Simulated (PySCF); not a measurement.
Gas-phase reaction: 2 In(CH₃)₃ ⇌ 2 InCH₃ + 2 H₂ + C₄H₈ (trans-2-butene)

Energies from PySCF, thermal terms from the rigid-rotor harmonic-oscillator model, ideal gas at 1 bar. † marks an energy on the PBE0/def2-TZVP geometry and frequencies; other levels use their own. All species are closed-shell singlets. In: scalar-relativistic def2 core potential, no spin-orbit coupling. InCH₃: computed as isolated molecules; such fragments, hydroxides, amides, oligomers or adducts are transient or little studied in the gas.

r2SCAN/def2-TZVP† gives ΔH°(298 K) = 164 kJ.

**Question.** What do ωB97X-V/def2-TZVP†, PBE0/def2-TZVP, PBE/def2-SVP give?

**Answer.** ωB97X-V/def2-TZVP†: 186 kJ; PBE0/def2-TZVP: 160 kJ; PBE/def2-SVP: 115 kJ. For scale, ΔH°(298 K) is 164 kJ at this level, 170 kJ at ωB97M-V/def2-TZVP†, and runs from 59 to 213 kJ over the 15 levels computed.
